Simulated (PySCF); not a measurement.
Gas-phase reaction: 2 Al(CH₃)F₂ + F₂ = Al₂F₆ + C₂H₆

Computed with PySCF and rigid-rotor harmonic-oscillator thermochemistry at 1 bar. S°(298 K) at PBE0/def2-TZVP differs from the NASA 1993 table for Al₂F₆ (+7 J/mol/K); whether the harmonic model or the table's entry is off was not settled. † marks an energy on the PBE0/def2-TZVP geometry and frequencies; other levels use their own. CCSD(T) freezes the core. 6-31G* has spherical d functions here. All species are closed-shell singlets. B3LYP is the form with VWN-RPA correlation. Methyl groups turn as free rotors in Al(CH₃)F₂. Al(CH₃)F₂: computed as isolated molecules; such fragments, hydroxides, amides, oligomers or adducts are transient or little studied in the gas. CCSD(T) isn't extrapolated to the basis-set limit. The harmonic model lacks anharmonicity and excited electronic states, which grow with temperature; levels with a mode under 35 cm⁻¹ are left out. Internal rotation in C₂H₆ is treated as a harmonic vibration of one conformer, which makes the entropy rough. Soft modes under 120 cm⁻¹ make the harmonic entropy rough for Al₂F₆.

ΔH° and ΔS° at 298 K: B3LYP/6-31G* -1014 kJ, -202 J/K; B3LYP/def2-TZVP† -970 kJ, -200 J/K; CCSD(T)/def2-SVP† -1040 kJ, -200 J/K.

Q: With the heat capacities included, give log10 K (1 bar) at 500, 600, 800, 1800, 2000 K from B3LYP/6-31G*, B3LYP/def2-TZVP†, CCSD(T)/def2-SVP†.

A: 
```json
[
 {"T (K)": "500", "B3LYP/6-31G*": "95.4", "B3LYP/def2-TZVP†": "90.9", "CCSD(T)/def2-SVP†": "98.1"},
 {"T (K)": "600", "B3LYP/6-31G*": "77.8", "B3LYP/def2-TZVP†": "74.1", "CCSD(T)/def2-SVP†": "80.1"},
 {"T (K)": "800", "B3LYP/6-31G*": "55.8", "B3LYP/def2-TZVP†": "53.0", "CCSD(T)/def2-SVP†": "57.5"},
 {"T (K)": "1800", "B3LYP/6-31G*": "19.3", "B3LYP/def2-TZVP†": "18.2", "CCSD(T)/def2-SVP†": "20.2"},
 {"T (K)": "2000", "B3LYP/6-31G*": "16.5", "B3LYP/def2-TZVP†": "15.4", "CCSD(T)/def2-SVP†": "17.2"}
]
```
